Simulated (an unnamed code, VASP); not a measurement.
**BiRuO3: VASP beside the unnamed code**

Wanted: the spread between two codes on one cell, functional and k mesh. Of the first pair: The structure shown is the start of the unnamed-code relaxation below; VASP solves that cell, so the two are compared at the walk's first step.

Program: the unnamed code. Level of theory: plane waves, with VASP 6.6.1 beside it; PBE. Results are calculated unless marked as measured.

**1. The starting structure**

The cell holds 5 atoms: 1 Bi, 1 Ru and 3 O. Its edges and angles: a = 3.850 Å, b = 3.850 Å, c = 31.890 Å, α = 90.0°, β = 90.0°, γ = 90.0°. Vacuum lies along c. The height across the vacuum is the one that the program set for its solve, not the one typed.

**2. The unnamed code: relaxation, PBE**

The unnamed code runs on its default PAW (the set named soft_2) files.

The two programs are compared at the cell with which this relaxation starts, whose forces are those of its first step.

input.yaml

```yaml
crystal:
  lattice:
    - [3.85030167, 0.0, 0.0]
    - [0.0, 3.85030167, 0.0]
    - [0.0, 0.0, 19.94093689]
  atoms:
    - { symbol: Bi, position: [0.0, 0.0, 0.60141999] }
    - { symbol: Ru, position: [0.5, 0.5, 0.49405763] }
    - { symbol: O, position: [0.5, 0.0, 0.53066538] }
    - { symbol: O, position: [0.0, 0.5, 0.53066538] }
    - { symbol: O, position: [0.5, 0.5, 0.39858001] }
  periodic: [true, true, false]
kpoints:
  mp_grid: { grid: [7, 7, 1] }
scf:
  occupations: { method: fermi_dirac, width: 0.05 }
hamiltonian:
  xc: pbe
  pseudopotentials: { kind: paw }
output:
  forces: true
  stress: true
relax:
  f_tol: 0.02
  max_steps: 50
  cell: {}
```

Started as:

```bash
$ dft run input.yaml --threads 4 --pin off --max-ram 8192MiB --backend cpu --events-out ev --progress --plain --runs-dir out
```

Numbers of over 12 decimals in the logs are rounded to 6 here.

Log:

```text
Warning: crystal.periodic: the lattice vector that does not repeat stood 0.000° off the slab's normal, 19.941 Å along it as the deck builds it. The run solves the slab on a vector along the normal, 31.890 Å long, with every atom where it was (on the deck's vector they left 15.90 Å outside them, and the widest stretch free of ions among them is 1.90 Å). A fractional position that the run reports is one of the run's ce [...]
crystal.periodic: the lattice vector that does not repeat stood 0.000° off the slab's normal, 19.941 Å along it as the deck builds it. The run solves the slab on a vector along the normal, 31.890 Å long, with every atom where it was (on the deck's vector they left 15.90 Å outside them, and the widest stretch free of ions among them is 1.90 Å). A fractional position that the run reports is one of the run's cell, which [...]
Engine: dft, x86_64-unknown-linux-gnu
Pseudopotentials: kind: paw
Pseudopotential: Bi, paw, valence charge 15, recommended cutoff 420 eV (normal), Bi.paw
Pseudopotential: Ru, paw, valence charge 16, recommended cutoff 420 eV (normal), Ru.paw
Pseudopotential: O, paw, valence charge 6, recommended cutoff 420 eV (normal), O.paw
Functional definition: PBE
  parameter kappa = 0.804
  parameter beta = 0.066725
  exchange = pbe_x(kappa = kappa, mu = beta*pi^2/3)
  correlation = pbe_c(beta = beta)
Crystal: 5 atoms, lattice volume = 472.758 Å³
Basis set: ecut = 420 eV, 9307 PW (Γ), exchange–correlation on 54×54×432 points (8 copies of the dense FFT grid, shifted against one another)
Bands: 30, of which v1, the nominal top of the filled ones, is band 25 counted from 1 (24 counted from 0)
Symmetry: 8 space group operations
Space group: P4mm (ITA 99), of the structure as read, at distance tolerance 7.8e-5 Å
k-points: 10 of 49
Non-local potential: Bi, projectors of the file, l = 0: 2, l = 1: 2, l = 2: 2, l = 3: 2
Non-local potential: Ru, projectors of the file, l = 0: 3, l = 1: 2, l = 2: 2, l = 3: 1
Non-local potential: O, projectors of the file, l = 0: 2, l = 1: 2, l = 2: 1
PAW form: soft (Blöchl's): semilocal exchange-correlation on the pseudo side does not see the compensation charge
PAW one-centre angular grid: Bi, 590 points (default); XC on 64 Gauss nodes
PAW one-centre angular grid: Ru, 590 points (default); XC on 64 Gauss nodes
PAW one-centre angular grid: O, 110 points (default); XC on 64 Gauss nodes
Initial density: superposition of atomic densities (neutral atoms: chi_scale 0, normalization atom), corrected by the library's trained network
Initial wavefunctions: pseudopotential atomic-orbital guess
Functional: x = pbe(κ = 0.804, μ = 0.219515), c = pbe(β = 0.066725)
SCF iter   1: F=—  HF=-19971.440302 eV  |F-HF|=—  |Δ(HF+E_count)|=         —  Δρ=6.90e-3  dr2=1.67e-1  ethr=1.77e-3  ⟨swp⟩=12.8  Hψ=2048  notcnv=0
[...]
SCF iter   3: F=—  HF=-19972.218156 eV  |F-HF|=—  |Δ(HF+E_count)|=   2.02e-5  Δρ=1.22e-5  dr2=7.71e-7  ethr=1.96e-8  ⟨swp⟩=2.2  Hψ=458  notcnv=0
SCF iter   4: F=—  HF=-19972.217931 eV  |F-HF|=—  |Δ(HF+E_count)|=   2.25e-4  Δρ=7.45e-6  dr2=3.88e-7  ethr=1.57e-9  ⟨swp⟩=2.8  Hψ=577  notcnv=0
SCF iter   5: F=—  HF=-19972.217932 eV  |F-HF|=—  |Δ(HF+E_count)|=   6.07e-7  Δρ=3.53e-6  dr2=9.88e-8  ethr=7.92e-10  ⟨swp⟩=2.3  Hψ=456  notcnv=0
SCF iter   6: F=—  HF=-19972.217932 eV  |F-HF|=—  |Δ(HF+E_count)|=   3.87e-7  Δρ=1.10e-6  dr2=1.04e-8  ethr=2.02e-10  ⟨swp⟩=2.3  Hψ=417  notcnv=0
SCF iter   7: F=—  HF=-19972.217932 eV  |F-HF|=—  |Δ(HF+E_count)|=   1.13e-7  Δρ=4.11e-7  dr2=1.30e-9  ethr=2.12e-11  ⟨swp⟩=2.5  Hψ=468  notcnv=0
SCF iter   8: F=—  HF=-19972.217932 eV  |F-HF|=—  |Δ(HF+E_count)|=   5.12e-8  Δρ=1.31e-7  dr2=2.10e-10  ethr=2.66e-12  ⟨swp⟩=2.7  Hψ=574  notcnv=0
SCF iter   9: F=-19972.217932 eV  HF=-19972.217932 eV  |F-HF|=2.36e-10  |Δ(HF+E_count)|=   2.64e-9  Δρ=4.53e-8  dr2=1.61e-11  ethr=1.00e-12  ⟨swp⟩=9.0  Hψ=2287  notcnv=0
SCF 9 converged in 9 iterations: F = -19972.217932 eV  dr2 = 1.61e-11
relax step   9: F+E_penalty+E_count = -19972.21793245 eV  Δ(F+E_penalty+E_count) = +1.170e-2 eV  max|allowed force component| = 8.749e-3 eV/Å  Δτ_max = 0.0000 Å  P = -0.170 N/m  Ω = 438.192 Å³  fix = [c, alpha, beta]  reactions: c -0.000 N/m  stress off target by 1.70e-1 N/m on what of the cell is left free  SCF on the basis re-selected at this cell (its energy is not comparable with the rows above)  (9 SCF iters)
[...]
relax step  10: F+E_penalty+E_count = -19972.21949893 eV  Δ(F+E_penalty+E_count) = -1.566e-3 eV  max|allowed force component| = 4.739e-3 eV/Å  Δτ_max = 0.0105 Å  P = -0.032 N/m  Ω = 436.101 Å³  energy of the carried Pulay correction = +1.165e-3 eV  fix = [c, alpha, beta]  reactions: c -0.000 N/m  (9 SCF iters, dr2 threshold 3.67e-8 eV, accepted)
[...]
relax step  11: F+E_penalty+E_count = -19972.21825169 eV  Δ(F+E_penalty+E_count) = +1.247e-3 eV  max|allowed force component| = 4.746e-3 eV/Å  Δτ_max = 0.0000 Å  P = -0.043 N/m  Ω = 436.101 Å³  fix = [c, alpha, beta]  reactions: c -0.000 N/m  stress off target by 4.26e-2 N/m on what of the cell is left free  SCF on the basis re-selected at this cell (its energy is not comparable with the rows above)  (7 SCF iters)
basis re-selected at this cell: Δ(F+E_penalty+E_count) = +1.247e-3 eV, ΔP = -0.011 N/m vs the last step (what re-selecting the basis moved, of the pressure what is left beyond the Pulay correction that the steps carried, after the strain that the cell walked since its last selection, with what the two solves' SCF thresholds leave and, on support functions, any second-order correction that the steps lacked; it is no m [...]
SCF converged after 7 iterations
Free energy (F): -19972.218252 eV
Harris-Foulkes:  -19972.218252 eV  (|F-HF|=1.18e-9)
Internal energy: -19972.171164 eV  (E = F + TS)
E sigma→0 (E₀):  -19972.194708 eV
Entropy (-TS):   -0.047088 eV (-9.418 meV/atom)
Fermi energy:    -4.841741 eV
--- Per-component energies (eV) ---
  E_band       = -1127.784054
  E_kinetic    = 1330.341666
  E_local      = -105861.486367  (includes V_loc(G=0)·N_el)
  E_nonlocal   = 1050.814668
  E_hartree    = 51811.891943
  E_xc         = -557.305779
  E_vxc        = -657.803656  (∫ρ·V_xc dr)
  E_paw        = -14596.764239  (= ΣΔE_a)
  E_vpaw       = -613.441036  (= ΣTr[D̂ρ^β])
  E_aug_tail   = 0.006544  (compensation charges beyond the density's cutoff)
  E_ewald      = 46850.330399
  E_smearing   = -0.047088  (= −TS)
  E_closure    = -0.000000  (closes the sum)
  Σ components = -19972.218252   (vs F -19972.218252, Δ=0.00e0)
--- Forces (eV/Å), atoms counted from 1 ---
  atom   1  Bi    -0.00000000    -0.00000000    -0.00379985
  atom   2  Ru    -0.00000000    -0.00000000    -0.00474589
  atom   3  O     -0.00000000     0.00000000     0.00473623
  atom   4  O      0.00000000    -0.00000000     0.00473623
  atom   5  O     -0.00000000    -0.00000000    -0.00092583
  max |Σ_I F_I| component: 8.96e-7 eV/Å
--- 2D stress c σ (N/m, compression-positive) ---
       -0.042627      -0.000000       0.000000
       -0.000000      -0.042627       0.000000
        0.000000       0.000000      -0.000000
  P = ½ c Tr σ = -0.0426 N/m
--- Relaxed structure (9 steps of the walk, 8 accepted, 2 SCFs on fresh bases) ---
  F+E_penalty+E_count = -19972.21825169 eV   max|allowed force component| = 4.746e-3 eV/Å   (the final SCF, on the basis selected at the relaxed cell)
  cell:  # Å, volume = 436.1013 Å³
    - [3.698017, 0, 0]
    - [0, 3.698017, 0.0]
    - [0, 0.0, 31.889638]
  atoms:
    - { symbol: Bi, position: [0, 0, 0.381710] }
    - { symbol: Ru, position: [0.500000, 0.500000, 0.304899] }
    - { symbol: O, position: [0.500000, 0, 0.329622] }
    - { symbol: O, position: [0, 0.500000, 0.329622] }
    - { symbol: O, position: [0.500000, 0.500000, 0.252060] }
```

It took 35 s on 4 threads of Intel Xeon Platinum 8375C at 2.90GHz (Ice Lake), shared host; peak memory 0.83 GiB.

**3. VASP: single point, PBE, start cell, pair 1**

The same cell, functional, mesh and smearing now go to VASP, with its own data sets.

Lines of VASP's logs that name or quote its potential files are left out.

INCAR

```
SYSTEM = BiRuO3
PREC = Accurate
ENCUT = 520
EDIFF = 1E-06
NELM = 120
ISMEAR = -1
SIGMA = 0.05
LREAL = .FALSE.
ALGO = Normal
GGA = PE
NBANDS = 29
LASPH = .TRUE.
LORBIT = 11
LWAVE = .FALSE.
LCHARG = .FALSE.
ISIF = 2
LDIPOL = .TRUE.
IDIPOL = 3
DIPOL = 0.5 0.5 0.32
LVHAR = .TRUE.
GGA_COMPAT = .FALSE.
NELMDL = -8
KPAR = 2
```

POSCAR

```
BiRuO3
1.0
    3.8503020000      0.0000000000      0.0000000000
    0.0000000000      3.8503020000      0.0000000000
    0.0000000000      0.0000000000     31.8896380000
Bi Ru O
1 1 3
Direct
    0.0000000000      0.0000000000      0.3760744478
    0.5000000000      0.5000000000      0.3089395998
    0.5000000000      0.0000000000      0.3318308286
    0.0000000000      0.5000000000      0.3318308286
    0.5000000000      0.5000000000      0.2492364134
```

KPOINTS

```
Automatic mesh
0
Gamma
7 7 1
0 0 0
```

The projector-augmented-wave data sets are Bi_d, Ru_pv and O (PBE family, release 64).

Started as:

```bash
$ mpirun -np 2 vasp_std
```

Log:

```text
[banner, memory and clock lines left out]
running    2 mpi-ranks, on    1 nodes
 distrk:  each k-point on    1 cores,    2 groups
 distr:  one band on    1 cores,    1 groups

 POSCAR found type information on POSCAR BiRuO
 POSCAR found :  3 types and       5 ions
 LDA part: xc-table for (Slater+PW92), standard interpolation
 POSCAR, INCAR and KPOINTS ok, starting setup
 FFT: planning ... GRIDC
 FFT: planning ... GRID_SOFT
 FFT: planning ... GRID
 WAVECAR not read
 entering main loop
       N       E                     dE             d eps       ncg     rms          rms(c)
DAV:   1     0.441138266388E+03    0.44114E+03   -0.21013E+04   748   0.123E+03
DAV:   2     0.410846921810E+02   -0.40005E+03   -0.38749E+03   747   0.311E+02
DAV:   3    -0.334867666454E+02   -0.74571E+02   -0.72496E+02   732   0.139E+02
DAV:   4    -0.368458517160E+02   -0.33591E+01   -0.31950E+01   724   0.336E+01
DAV:   5    -0.369614297948E+02   -0.11558E+00   -0.11400E+00   754   0.586E+00
DAV:   6    -0.369638693192E+02   -0.24395E-02   -0.24366E-02   775   0.843E-01
DAV:   7    -0.369639385870E+02   -0.69268E-04   -0.69265E-04   788   0.149E-01
DAV:   8    -0.369639404985E+02   -0.19115E-05   -0.19114E-05   711   0.232E-02    0.275E+01
DAV:   9    -0.386138855892E+02   -0.16499E+01   -0.77258E+01   667   0.705E+01    0.316E+01
DAV:  10    -0.337657118145E+02    0.48482E+01   -0.19640E+01   713   0.348E+01    0.148E+01
DAV:  11    -0.305638850048E+02    0.32018E+01   -0.84436E+00   645   0.211E+01    0.993E+00
DAV:  12    -0.312210672514E+02   -0.65718E+00   -0.16710E+01   615   0.198E+01    0.728E+00
DAV:  13    -0.295714579405E+02    0.16496E+01   -0.19351E+00   694   0.117E+01    0.365E+00
DAV:  14    -0.294455598707E+02    0.12590E+00   -0.74384E-01   645   0.592E+00    0.233E+00
[...]
DAV:  23    -0.293925263551E+02   -0.18934E-03   -0.35982E-05   530   0.229E-02    0.120E-02
DAV:  24    -0.293925590057E+02   -0.32651E-04   -0.43964E-06   575   0.853E-03    0.486E-03
DAV:  25    -0.293925895396E+02   -0.30534E-04   -0.37125E-06   574   0.691E-03    0.307E-03
DAV:  26    -0.293926018983E+02   -0.12359E-04   -0.12073E-06   472   0.451E-03    0.197E-03
DAV:  27    -0.293926072521E+02   -0.53538E-05   -0.38247E-07   419   0.312E-03    0.876E-04
DAV:  28    -0.293926095621E+02   -0.23100E-05   -0.13149E-07   404   0.146E-03    0.355E-04
DAV:  29    -0.293926110447E+02   -0.14826E-05   -0.57677E-08   320   0.942E-04    0.158E-04
DAV:  30    -0.293926117654E+02   -0.72073E-06   -0.59073E-08   384   0.686E-04
   1 F= -.29392612E+02 E0= -.29370487E+02  d E =-.442503E-01
```

Parts of OUTCAR (step 3):

```text
ion  position               nearest neighbor table
   1  0.000  0.000  0.376-   3 2.39   4 2.39   4 2.39   3 2.39   2 3.46   2 3.46   2 3.46   2 3.46

  LATTYP: Found a simple tetragonal cell.
 ALAT       =     3.8503020000
 C/A-ratio  =     8.2823731749

 Subroutine GETGRP returns: Found  8 space group operations
 (whereof  8 operations were pure point group operations)

The static configuration has the point symmetry C_4v.

 Found     10 irreducible k-points:

   k-points           NKPTS =     10   k-points in BZ     NKDIM =     10   number of bands    NBANDS=     29

   dimension x,y,z NGX =    30 NGY =   30 NGZ =  240
   dimension x,y,z NGXF=    60 NGYF=   60 NGZF=  480

   ENCUT  =  520.0 eV  38.22 Ry    6.18 a.u.   7.16  7.16 59.29*2*pi/ulx,y,z

   NELECT =      47.0000    total number of electrons

 k-points in reciprocal lattice and weights: Automatic mesh
   0.00000000  0.00000000  0.00000000       0.020
   0.14285714  0.00000000  0.00000000       0.082
   0.28571429  0.00000000  0.00000000       0.082
   0.42857143  0.00000000  0.00000000       0.082
   0.14285714  0.14285714  0.00000000       0.082
   0.28571429  0.14285714  0.00000000       0.163
   0.42857143  0.14285714  0.00000000       0.163
   0.28571429  0.28571429  0.00000000       0.082
   0.42857143  0.28571429  0.00000000       0.163
   0.42857143  0.42857143  0.00000000       0.082

 dipolmoment           0.000000      0.000000     -0.319788 electrons x Angstroem

 average (electrostatic) potential at core
       1-115.6293       2 -84.3702       3 -80.5975       4 -80.5975       5 -79.1516

 E-fermi :  -3.5750

 k-point     1 :       0.0000    0.0000    0.0000
  band No.  band energies     occupation
    ...
     19      -7.3459      2.00000
     20      -5.8337      2.00000
     21      -5.8337      2.00000
     22      -5.3199      2.00000
     23      -4.0160      1.99970
     24      -2.5324      0.00000
     25      -2.5323      0.00000
     26      -2.4194      0.00000
     27      -1.8427      0.00000
     28      -1.1571      0.00000
    ...

 k-point     2 :       0.1429    0.0000    0.0000
  band No.  band energies     occupation
    ...
     19      -7.3177      2.00000
     20      -6.0672      2.00000
     21      -5.8441      2.00000
     22      -5.0588      2.00000
     23      -3.6401      1.57244
     24      -3.1454      0.00037
     25      -2.6377      0.00000
     26      -2.5249      0.00000
     27      -1.9236      0.00000
     28      -1.5301      0.00000
    ...

 k-point     3 :       0.2857    0.0000    0.0000
  band No.  band energies     occupation
    ...
     20      -6.5079      2.00000
     21      -5.8390      2.00000
     22      -4.6189      2.00000
     23      -3.9909      1.99951
     24      -3.5814      1.06365
     25      -2.6887      0.00000
     26      -2.5092      0.00000
     27      -2.1913      0.00000
     28      -1.4854      0.00000
     29      -0.7361      0.00000

  Total       -0.8965574     -0.8965574     -9.5370233      0.0000000      0.0000000      0.0000000
  in kB       -3.0384318     -3.0384318    -32.3209595      0.0000000      0.0000000      0.0000000
  external PRESSURE =     -12.7992743 kB  Pullay stress =       0.0000000 kB

  energy-cutoff  :      520.00
  volume of cell :      472.76
      direct lattice vectors                 reciprocal lattice vectors
     3.850302000  0.000000000  0.000000000     0.259719887  0.000000000  0.000000000
     0.000000000  3.850302000  0.000000000     0.000000000  0.259719887  0.000000000
     0.000000000  0.000000000 31.889638000     0.000000000  0.000000000  0.031358148

 POSITION                                       TOTAL-FORCE (eV/Angst)
 -----------------------------------------------------------------------------------
      0.00000      0.00000     11.99288         0.000000     -0.000000      0.247073
      1.92515      1.92515      9.85197        -0.000000     -0.000000     -5.612613
      1.92515      0.00000     10.58197         0.000000     -0.000000      0.042550
      0.00000      1.92515     10.58197        -0.000000     -0.000000      0.042550
      1.92515      1.92515      7.94806         0.000000      0.000000      5.280441
 -----------------------------------------------------------------------------------
    total drift:                                0.000000      0.000000      0.001495

  FREE ENERGIE OF THE ION-ELECTRON SYSTEM (eV)
  ---------------------------------------------------
  free  energy   TOTEN  =       -29.3926117654 eV

  energy  without entropy=      -29.3483614348  energy(sigma->0) =      -29.37048660

 vacuum level on the upper side and lower side of the slab        -0.047         3.856

 total charge
# of ion       s       p       d       tot
------------------------------------------
    1        1.573   1.043   9.967  12.584
    2        0.287   6.224   5.850  12.360
    3        1.592   3.351   0.000   4.943
    4        1.592   3.351   0.000   4.943
    5        1.608   3.135   0.000   4.744
--------------------------------------------------
tot          6.652  17.103  15.817  39.573

[... 3 further parts left out ...]
```

This run has no spin polarisation, so a moment on Ru, if there is one, isn't seen. Its electron count is odd, so without a moment it is a metal by construction.

(Continued in part 2 of 2.)

[Lines on the potential files, build, host, timing and source positions are cut from VASP's logs without a mark.]

[Logs are printed without paths, hosts, clocks, repeated set-up lines and the standing remarks that a program may print on its own settings, such as how far it seeks lower states.]

[Hosts, paths, dates, database ids (printed as entryN), source tags and the programs' standing remarks are cut or masked in the printed files.]

[VASP runs that did not converge can be left out without a line of their own.]
